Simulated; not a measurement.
An input for the program (Bi2S3 (Bismuthinite)):

```yaml
crystal:
  lattice:
    - [11.316, 0.0, 0.0]
    - [0.0, 3.9709, 0.0]
    - [0.0, 0.0, 11.178]
  atoms:
    - { symbol: Bi, position: [0.48339, 0.25, 0.32581] }
    - { symbol: Bi, position: [0.01661, 0.75, 0.82581] }
    - { symbol: Bi, position: [0.98339, 0.25, 0.17419] }
    - { symbol: Bi, position: [0.51661, 0.75, 0.67419] }
    - { symbol: Bi, position: [0.34069, 0.75, 0.03429] }
    - { symbol: Bi, position: [0.15931, 0.25, 0.53429] }
    - { symbol: Bi, position: [0.84069, 0.75, 0.46571] }
    - { symbol: Bi, position: [0.65931, 0.25, 0.96571] }
    - { symbol: S, position: [0.2854, 0.25, 0.1941] }
    - { symbol: S, position: [0.2146, 0.75, 0.6941] }
    - { symbol: S, position: [0.7854, 0.25, 0.3059] }
    - { symbol: S, position: [0.7146, 0.75, 0.8059] }
    - { symbol: S, position: [0.55, 0.75, 0.1284] }
    - { symbol: S, position: [0.95, 0.25, 0.6284] }
    - { symbol: S, position: [0.05, 0.75, 0.3716] }
    - { symbol: S, position: [0.45, 0.25, 0.8716] }
    - { symbol: S, position: [0.3756, 0.75, 0.4423] }
    - { symbol: S, position: [0.1244, 0.25, 0.9423] }
    - { symbol: S, position: [0.8756, 0.75, 0.0577] }
    - { symbol: S, position: [0.6244, 0.25, 0.5577] }
kpoints:
  mp_grid: { grid: [2, 6, 2] }
hamiltonian:
  xc: pbe
scf:
  occupations: { method: fixed }
gw:
  n_empty_bands: 344
  ecut_chi: 110
  qp_bands: [v1, c1]
  qp_kpoints: []
  bse:
    transition_bands: [v4, c3]
    qp_source: scissors
    spin: singlet
    broadening: 0.1
    e_max: 4
    de: 0.05
    n_excitons: 8
    scissors: 0.362
```

```sh
dft run input.yaml --threads 16 --pin off --max-ram 82944MiB --backend cuda --events-out ev --progress --plain --runs-dir out --devices 1 --max-vram 78GiB
```

Question: How long will it take on 1 × NVIDIA GB200 (shared by 2 runs) with 16 threads of Arm Neoverse V2, shared host, and how much memory?

It took 17 s; on shared hardware allow 8.6 s to 34 s. Peak host memory was 4.3 GiB. The sizes that set the cost: 9841 plane waves a state, 16 irreducible k points, 440 bands summed, 1331 plane waves in the screening, 364 rows in the electron-hole matrix and 8 SCF cycles.

The matrix is small, so building the kernel's matrix elements and any screening outweighs its diagonalisation.

[Paths, hosts, dates, memory and timing lines, banners, echoed tables and standing remarks are left out of the program output.]

[Logs are printed without paths, hosts, clocks, repeated set-up lines and the standing remarks that a program may print on its own settings, such as how far it seeks lower states.]

[Runs of the session that timed out or met a known fault of the program may be left out.]

[Cells called generated may have been cut or substituted from an entry of the Crystallography Open Database or the Materials Project.]

[Hosts, paths, dates, database ids (printed as entryN), source tags and the programs' standing remarks are cut or masked in the printed files.]
